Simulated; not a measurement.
Species: C₃H₄O₂, SMILES `O=C=CCO` (charge 0, multiplicity 1).

Problem. Give a relaxed geometry from B3LYP-D3(BJ)/def2-TZVP.

Solution. One answer among several that fit: the end point of this relaxation (other conformers can exist; outside a Z-matrix the atoms follow the SMILES, hydrogens last).
Cartesian coordinates (Å) in one orientation:
```xyz
9

O      1.486    -1.509    -1.776
C      1.124    -0.941    -0.831
C      0.692    -0.309     0.234
C     -0.751     0.090     0.398
O     -0.942     1.500     0.397
H      1.420    -0.049     0.992
H     -1.360    -0.392    -0.375
H     -1.121    -0.245     1.367
H     -0.548     1.856    -0.407
```
